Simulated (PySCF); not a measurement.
Gas-phase reaction: 4 C3H7 (n-propyl) = 2 CH4 + 5 C2H4

Method: PySCF energies plus ideal-gas RRHO corrections (1 bar). The comparison is the NASA 1993 polynomial table, which mixes measured and estimated data. † marks an energy on the PBE0/def2-TZVP geometry and frequencies. Open shells (unrestricted): C3H7 (n-propyl) (multiplicity 2); the rest are closed-shell singlets. The table's entry may be an old estimate for C3H7 (n-propyl) (not checked at source).

PBE0/def2-QZVP† gives ΔH°(298 K) = -191.2 kJ.

What does HF/def2-TZVP† give, and where does the table lie?

HF/def2-TZVP†: -133.5 kJ. Table: -288.7 kJ.
